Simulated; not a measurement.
## O on Al(100): change of the work function

Wanted: Δφ(θ) for O/Al(100), starting from the hollow site.

Main program and level: unnamed code; plane-wave DFT, PBE, built-in PAW.

## Step 1: Set-up

The cell holds 4 atoms: 4 Al. Cell: a = 2.864 Å, b = 2.864 Å, c = 24.075 Å, α = 90.0°, β = 90.0°, γ = 90.0°. Vacuum lies along c.

## Step 2: The clean slab

The bare slab comes first, as the zero from which every change is counted. The two lowest layers are held at bulk places and the upper ones relax. The dipole correction removes the false field that a one-sided slab makes across the periodic vacuum, so each face gets a flat vacuum level of its own.

The input, input.yaml:

```yaml
crystal:
  lattice:
    - [2.8637824638, 0.0, 0.0]
    - [0.0, 2.8637824638, 0.0]
    - [0.0, 0.0, 24.075]
  atoms:
    - { symbol: Al, position: [0.5, 0.5, 0.3738317757] }
    - { symbol: Al, position: [0.0, 0.0, 0.4579439252] }
    - { symbol: Al, position: [0.5, 0.5, 0.5420560748] }
    - { symbol: Al, position: [0.0, 0.0, 0.6261682243] }
kpoints:
  mp_grid: { grid: [12, 12, 1] }
hamiltonian:
  xc: pbe
scf:
  occupations: { method: fermi_dirac, width: 0.1 }
  convergence: { dr2_threshold: 1.0e-08 }
efield:
  axis: 3
  dipole_correction: true
  ramp_position: 0.97
  ramp_width: 0.06
relax:
  f_tol: 0.02
  max_steps: 60
  constraints: [{ sites: [0, 1] }]
output:
  write_potential: true
  write_density: true
  volumetric_format: npy
```

Started as:

```sh
dft run input.yaml --threads 2 --pin off --max-ram 4096MiB --backend cpu --events-out ev --progress --plain --runs-dir out
```

Numbers of over 12 decimals in the logs are rounded to 6 here.

The program printed:

```text
Engine: dft, aarch64-unknown-linux-gnu
Pseudopotentials: kind: paw
Pseudopotential: Al, paw, valence charge 3, recommended cutoff 420 eV (normal), Al.paw
Functional definition: PBE
  parameter kappa = 0.804
  parameter beta = 0.066725
  exchange = pbe_x(kappa = kappa, mu = beta*pi^2/3)
  correlation = pbe_c(beta = beta)
Crystal: 4 atoms, lattice volume = 197.445 Å³
Basis set: ecut = 420 eV, 3877 PW (Γ), exchange–correlation on 40×40×324 points (8 copies of the dense FFT grid, shifted against one another)
Bands: 10, of which v1, the nominal top of the filled ones, is band 6 counted from 1 (5 counted from 0)
Symmetry: 8 space group operations
k-points: 28 of 144
Non-local potential: Al, projectors of the file, l = 0: 2, l = 1: 2, l = 2: 1
PAW form: soft (Blöchl's): semilocal exchange-correlation on the pseudo side does not see the compensation charge
PAW one-centre angular grid: Al, 110 points (default); XC on 64 Gauss nodes
Initial density: superposition of atomic densities (neutral atoms: chi_scale 0, normalization atom), corrected by the library's trained network
Initial wavefunctions: pseudopotential atomic-orbital guess
Functional: x = pbe(κ = 0.804, μ = 0.219515), c = pbe(β = 0.066725)
SCF iter   1: F=—  HF=-2149.073312 eV  |F-HF|=—  |Δ(HF+E_count)|=         —  Δρ=1.35e-3  dr2=4.43e-2  ethr=1.77e-3  p=0.000 e·Å  D=4.85e-14 V/Å  ΔV_dip=-0.00 eV  dr2_dipole=8.88e-8  V_vac-E_F(+/−)=4.19/4.19 eV  ⟨swp⟩=7.7  Hψ=2497  notcnv=0
efield: sawtooth ramp at fractional position 0.9700 (set: `efield.ramp_position`, or a place that a band, a saddle search or an elastic batch's reference lends), width 0.0600; the density the first Hamiltonian is built on has a dipole p = 0.000 e·Å; the dipole correction subtracts the counter field D = 4.85e-14 V/Å, which shifts the + side's vacuum level by -0.00 eV against the − side's; the planar-averaged density in the ramp window peaks in size at 7.4e-6 e/Å³
preconditioner: auto → LDOS  [metal: Δε(μ)=0.111 eV  Ē_g=6.245 eV  σ=0.100 eV  W_gap=0.27  n_scr=12 (ndim 8)  ℏωp=9.2 eV  f_vac=0.539  D(μ)=1.77/eV (n_scr^D=8)  β→1.0]
SCF iter   2: F=—  HF=-2149.069339 eV  |F-HF|=—  |Δ(HF+E_count)|=   3.97e-3  Δρ=3.72e-4  dr2=2.51e-4  ethr=3.69e-4  p=-0.000 e·Å  D=-1.60e-6 V/Å  ΔV_dip=0.00 eV  dr2_dipole=1.12e-7  V_vac-E_F(+/−)=4.30/4.30 eV  ⟨swp⟩=1.2  Hψ=520  notcnv=0
SCF iter   3: F=—  HF=-2149.069584 eV  |F-HF|=—  |Δ(HF+E_count)|=   2.45e-4  Δρ=6.51e-5  dr2=6.56e-5  ethr=2.09e-6  p=0.000 e·Å  D=1.17e-6 V/Å  ΔV_dip=-0.00 eV  dr2_dipole=1.44e-9  V_vac-E_F(+/−)=4.30/4.30 eV  ⟨swp⟩=2.6  Hψ=554  notcnv=0
SCF iter   4: F=—  HF=-2149.069765 eV  |F-HF|=—  |Δ(HF+E_count)|=   1.81e-4  Δρ=1.90e-5  dr2=7.49e-6  ethr=5.47e-7  p=0.000 e·Å  D=1.08e-6 V/Å  ΔV_dip=-0.00 eV  dr2_dipole=3.03e-11  V_vac-E_F(+/−)=4.30/4.30 eV  ⟨swp⟩=1.5  Hψ=319  notcnv=0
SCF iter   5: F=—  HF=-2149.069768 eV  |F-HF|=—  |Δ(HF+E_count)|=   2.21e-6  Δρ=2.85e-6  dr2=1.76e-8  ethr=6.24e-8  p=0.000 e·Å  D=1.02e-7 V/Å  ΔV_dip=-0.00 eV  dr2_dipole=2.53e-10  V_vac-E_F(+/−)=4.30/4.30 eV  ⟨swp⟩=2.1  Hψ=349  notcnv=0
SCF iter   6: F=-2149.069768 eV  HF=-2149.069768 eV  |F-HF|=2.17e-9  |Δ(HF+E_count)|=   1.32e-7  Δρ=9.95e-7  dr2=8.50e-9  ethr=8.33e-11  p=0.000 e·Å  D=2.78e-7 V/Å  ΔV_dip=-0.00 eV  dr2_dipole=9.34e-11  V_vac-E_F(+/−)=4.30/4.30 eV  ⟨swp⟩=10.3  Hψ=2053  notcnv=0
SCF 1 converged in 6 iterations: F = -2149.069768 eV  dr2 = 8.50e-9
  greatest PAW one-centre occupation: 0.476 electrons in one spin orbital (limit 2), on the Al atom at site 0 (counted from 0), in its partial waves of l = 0
relax step   1: F+E_penalty+E_count = -2149.06976777 eV  Δ(F+E_penalty+E_count) = +0.000e0 eV  max|allowed force component| = 8.598e-2 eV/Å  Δτ_max = 0.0000 Å  (6 SCF iters, accepted)
Initial density: handed on by an earlier stage of this run
Initial wavefunctions: those handed on with the density
iter 1 solved again at ethr=3.58e-5 eV; its pass at ethr=3.10e-3 eV (dr2=4.30e-3 eV) is discarded
SCF iter   1: F=—  HF=-2149.070734 eV  |F-HF|=—  |Δ(HF+E_count)|=         —  Δρ=3.87e-4  dr2=4.25e-3  ethr=3.58e-5  p=0.000 e·Å  D=2.79e-7 V/Å  ΔV_dip=-0.00 eV  dr2_dipole=8.48e-4  V_vac-E_F(+/−)=4.30/4.30 eV  ⟨swp⟩=1.1  Hψ=1337  notcnv=0
efield: sawtooth ramp at fractional position 0.9700 (set: `efield.ramp_position`, or a place that a band, a saddle search or an elastic batch's reference lends), width 0.0600; the density the first Hamiltonian is built on has a dipole p = 0.000 e·Å; the dipole correction subtracts the counter field D = 2.79e-7 V/Å, which shifts the + side's vacuum level by -0.00 eV against the − side's; the planar-averaged density in the ramp window peaks in size at 1.1e-7 e/Å³
preconditioner: auto → LDOS  [metal: Δε(μ)=0.091 eV  Ē_g=6.216 eV  σ=0.100 eV  W_gap=0.22  n_scr=12 (ndim 8)  ℏωp=9.2 eV  f_vac=0.537  D(μ)=1.89/eV (n_scr^D=10)  β→1.0]
SCF iter   2: F=—  HF=-2149.070368 eV  |F-HF|=—  |Δ(HF+E_count)|=   3.66e-4  Δρ=2.37e-4  dr2=6.53e-4  ethr=3.54e-5  p=0.000 e·Å  D=5.37e-5 V/Å  ΔV_dip=-0.00 eV  dr2_dipole=5.89e-5  V_vac-E_F(+/−)=4.30/4.30 eV  ⟨swp⟩=2.3  Hψ=395  notcnv=0
SCF iter   3: F=—  HF=-2149.070334 eV  |F-HF|=—  |Δ(HF+E_count)|=   3.37e-5  Δρ=4.24e-5  dr2=3.63e-5  ethr=5.44e-6  p=0.000 e·Å  D=3.76e-4 V/Å  ΔV_dip=-0.01 eV  dr2_dipole=5.08e-6  V_vac-E_F(+/−)=4.29/4.30 eV  ⟨swp⟩=2.6  Hψ=441  notcnv=0
SCF iter   4: F=—  HF=-2149.070508 eV  |F-HF|=—  |Δ(HF+E_count)|=   1.74e-4  Δρ=8.66e-6  dr2=3.60e-7  ethr=3.03e-7  p=0.000 e·Å  D=3.71e-4 V/Å  ΔV_dip=-0.01 eV  dr2_dipole=7.84e-10  V_vac-E_F(+/−)=4.29/4.30 eV  ⟨swp⟩=1.8  Hψ=407  notcnv=0
SCF iter   5: F=—  HF=-2149.070509 eV  |F-HF|=—  |Δ(HF+E_count)|=   2.68e-7  Δρ=2.82e-6  dr2=1.69e-8  ethr=3.00e-9  p=0.000 e·Å  D=3.75e-4 V/Å  ΔV_dip=-0.01 eV  dr2_dipole=8.23e-10  V_vac-E_F(+/−)=4.29/4.30 eV  ⟨swp⟩=2.5  Hψ=523  notcnv=0
SCF iter   6: F=-2149.070509 eV  HF=-2149.070509 eV  |F-HF|=3.51e-9  |Δ(HF+E_count)|=   4.54e-8  Δρ=6.32e-7  dr2=1.37e-9  ethr=8.33e-11  p=0.000 e·Å  D=3.78e-4 V/Å  ΔV_dip=-0.01 eV  dr2_dipole=1.04e-10  V_vac-E_F(+/−)=4.29/4.30 eV  ⟨swp⟩=9.2  Hψ=1838  notcnv=0
SCF 2 converged in 6 iterations: F = -2149.070509 eV  dr2 = 1.37e-9
  greatest PAW one-centre occupation: 0.477 electrons in one spin orbital (limit 2), on the Al atom at site 3 (counted from 0), in its partial waves of l = 0
relax step   2: F+E_penalty+E_count = -2149.07050878 eV  Δ(F+E_penalty+E_count) = -7.410e-4 eV  max|allowed force component| = 1.989e-2 eV/Å  Δτ_max = 0.0157 Å  (6 SCF iters, accepted)
NSCF: frozen V_eff on 28 k-points
the search or the solves at the SCF's close seem to have found levels that the self-consistency loop had missed (the run counts 1). By its estimate they hold under 1e-12 electrons; where the run keeps them, the occupations were computed again with them
WARN: The output density's exchange-correlation potential varies sharply where the density is thin. Do not read a vacuum level from v_tot or v_xc, or from such a field of the output density. On a cell that repeats whose density bears no net charge and no dipole along the vacuum's axis use v_es (v_loc + v_h of the components); under efield.dipole_correction with no amplitude use v_es + v_field, which holds any externa [...]
SCF converged after 6 iterations
Free energy (F): -2149.070509 eV
Harris-Foulkes:  -2149.070509 eV  (|F-HF|=3.51e-9)
Internal energy: -2149.011085 eV  (E = F + TS)
E sigma→0 (E₀):  -2149.040797 eV
Entropy (-TS):   -0.059424 eV (-14.856 meV/atom)
Fermi energy:    -0.147918 eV
Dipole field:    D = 0.000364 V/Å  (p = 0.000397 e·Å, saw-weighted, corrected)
Work function:   Φ+ = 4.2929 eV   Φ− = 4.3016 eV
Levels:          The Fermi level and band energies are counted from a zero that moves with the ramp; work functions are not
--- Per-component energies (eV) ---
  E_band       = -50.329324
  E_kinetic    = 85.713780
  E_local      = -2761.718043  (includes V_loc(G=0)·N_el)
  E_nonlocal   = 41.955323
  E_hartree    = 1354.964325
  E_xc         = -155.889557
  E_vxc        = -111.721352  (∫ρ·V_xc dr)
  E_paw        = -1869.136310  (= ΣΔE_a)
  E_vpaw       = -14.488216  (= ΣTr[D̂ρ^β])
  E_aug_tail   = -0.000009  (compensation charges beyond the density's cutoff)
  E_efield     = 0.000000  (sawtooth field / dipole correction)
  E_vefield    = 0.000005  (∫n·V_field dr)
  E_ewald      = 1155.099405
  E_smearing   = -0.059424  (= −TS)
  E_closure    = -0.000000  (closes the sum)
  Σ components = -2149.070509   (vs F -2149.070509, Δ=0.00e0)
--- Forces (eV/Å), atoms counted from 1 ---
  atom   1  Al     0.00000000     0.00000000    -0.04353659
  atom   2  Al     0.00000000     0.00000000     0.03675531
  atom   3  Al    -0.00000000     0.00000000     0.01989361
  atom   4  Al     0.00000000     0.00000000    -0.01311337
  max |Σ_I F_I| component: 1.04e-6 eV/Å
--- Band table (eV; the first three rows and the last of 28) ---
  k-point 0: bands = ["-10.7344", "-9.3519", "-7.2434", "-4.4197", "-2.1006", "1.3274", "3.2832", "4.1394", "4.3751", "5.5434"]
  k-point 1: bands = ["-10.6095", "-9.2280", "-7.1208", "-4.2979", "-1.9846", "1.4396", "3.4047", "3.5200", "4.2685", "4.4924"]
  k-point 2: bands = ["-10.2356", "-8.8569", "-6.7537", "-3.9335", "-1.6377", "1.1533", "1.8770", "2.5034", "3.7893", "4.4870"]
  k-point 27: bands = ["-2.5943", "-2.5943", "-1.3140", "-1.3140", "-1.2842", "-1.2630", "0.1501", "0.1695", "0.6486", "0.6486"]
--- Relaxed structure (2 steps of the walk, 2 accepted, 0 SCFs on fresh bases) ---
  F+E_penalty+E_count = -2149.07050878 eV   max|allowed force component| = 1.989e-2 eV/Å
  atoms:
    - { symbol: Al, position: [0.5, 0.5, 0.373832] }
    - { symbol: Al, position: [0.0, 0.0, 0.457944] }
    - { symbol: Al, position: [0.5, 0.5, 0.541405] }
    - { symbol: Al, position: [0, 0.0, 0.626621] }
```

The job ended after 6.5 s (2 threads of Arm Neoverse V1, shared host; peak memory 0.37 GiB; 13 s of CPU time).

The steps of the relaxation:

```csv
step,energy less that of the first step (eV),largest force component (eV/Å)
1,0.0000,0.0860
2,-0.0007,0.0199
```

Forces are held to the 8 operations that the run works with; a distortion that breaks them can't arise in this run.

The atoms that moved most (Å):

```csv
atom,dx,dy,dz,length
Al3,0.000,0.000,-0.016,0.016
Al4,0.000,0.000,0.011,0.011
```

The relaxed structure:

```xyz
4
Lattice="2.8638 0.0000 0.0000 0.0000 2.8638 0.0000 0.0000 0.0000 24.0750" Properties=species:S:1:pos:R:3
Al    1.4319    1.4319    9.0000
Al    0.0000    0.0000   11.0250
Al    1.4319    1.4319   13.0343
Al    0.0000    0.0000   15.0859
```

This step gave:

```yaml
energy_at_zero_smearing: -2149.0408 eV
work_function_upper_face: 4.293 eV
dipole_along_the_normal: 3.97e-4 e·Å
```

Running mean over 2.025 Å of the planar mean; the ramp of the sawtooth is left out. Table of electron's electrostatic potential energy less the Fermi level by z:

```csv
z (Å),electron's electrostatic potential energy less the Fermi level (eV)
3.0,4.30
3.5,4.30
4.0,4.30
4.5,4.30
5.0,4.30
5.5,4.28
6.0,4.23
6.5,4.06
7.0,3.50
7.5,1.87
8.0,-0.524
8.5,-2.83
9.0,-4.18
9.5,-4.50
10.0,-4.56
10.5,-4.57
11.0,-4.58
11.5,-4.61
12.0,-4.62
12.5,-4.61
13.0,-4.56
13.5,-4.49
14.0,-4.45
14.5,-4.42
15.0,-4.25
15.5,-3.15
16.0,-0.942
16.5,1.48
17.0,3.30
17.5,4.00
18.0,4.21
18.5,4.27
19.0,4.29
19.5,4.29
20.0,4.29
20.5,4.29
21.0,4.29
```

The relaxation took 2 steps and lowered the energy by 7.4e-4 eV; the largest force on the free atoms ends at 0.020 eV/Å.

The work function of the upper face is 4.29 eV.

(Continued in part 2 of 4.)

[Logs are printed without paths, hosts, clocks, repeated set-up lines and the standing remarks that a program may print on its own settings, such as how far it seeks lower states.]

[Hosts, paths, dates, database ids (printed as entryN), source tags and the programs' standing remarks are cut or masked in the printed files.]

[Maps of the electrostatic potential energy from the program leave out the sawtooth potential of an applied field or a dipole correction, so their vacuum need not be flat; planar profiles and work functions include it.]
